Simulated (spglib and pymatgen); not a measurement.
```cif
data_Bi10Ce6Mn2
_chemical_formula_sum 'Ce6 Mn2 Bi10'
_space_group_name_H-M_alt 'P63/mcm'
_space_group_IT_number 193
_space_group_name_Hall '-P 6c 2'
_cell_length_a 9.40881
_cell_length_b 9.40881
_cell_length_c 6.43370
_cell_angle_alpha 90.000
_cell_angle_beta 90.000
_cell_angle_gamma 120.000
loop_
_atom_site_label
_atom_site_type_symbol
_atom_site_symmetry_multiplicity
_atom_site_Wyckoff_symbol
_atom_site_fract_x
_atom_site_fract_y
_atom_site_fract_z
_atom_site_occupancy
Ce1 Ce 6 g 0.38147 0.38147 0.25000 1
Mn1 Mn 2 b 0.00000 0.00000 0.00000 1
Bi1 Bi 6 g 0.24588 0.24588 0.75000 1
Bi2 Bi 4 d 0.33333 0.66667 0.00000 1
```

Do the factor-group analysis of the Γ-point phonons.

Point group 6/mmm, 18 atoms in the primitive cell, 54 modes. Γ = 2A1g + 3A2g + B1g + 2B2g + 3E1g + 5E2g + 4A2u + 4B1u + 2B2u + 6E1u + 4E2u. Acoustic: A2u + E1u. IR active: 3A2u + 5E1u. Raman active: 2A1g + 3E1g + 5E2g. Silent: 3A2g + B1g + 2B2g + 4B1u + 2B2u + 4E2u. (Labels as in phonopy's character tables, standard setting.)

The structure is the DFT-relaxed one (GGA, GGA+U or r2SCAN) of Materials Project entry mp-639263. By spglib and pymatgen, symprec 0.01 Å.
